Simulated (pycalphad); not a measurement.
Source of the numbers: pycalphad with the COST 507 light-alloy database (1999); pressure 1 atm. The data set is of 1999 and partly superseded. Amounts are mole fractions of atoms.

Q: Give the equilibrium state of Ti-38.67Al (wt.%) at 1427 °C.

A: 
```
T = 1700.00 K, P = 101325 Pa, N = 1 mol of atoms
G = -120005 J/mol, H = 8026 J/mol, S = 75.31 J/(mol K)  (SER reference)
chemical potentials (J/mol): Ti -123793, Al -116619
phase             fraction      x(Ti)      x(Al)
ALTI                0.8161     0.4644     0.5356
HCP_A3              0.1839     0.5057     0.4943
```

Database names, with the compositions (at.%) that they take in these runs: ALTI: Al 53 Ti 46. HCP_A3 is hcp.
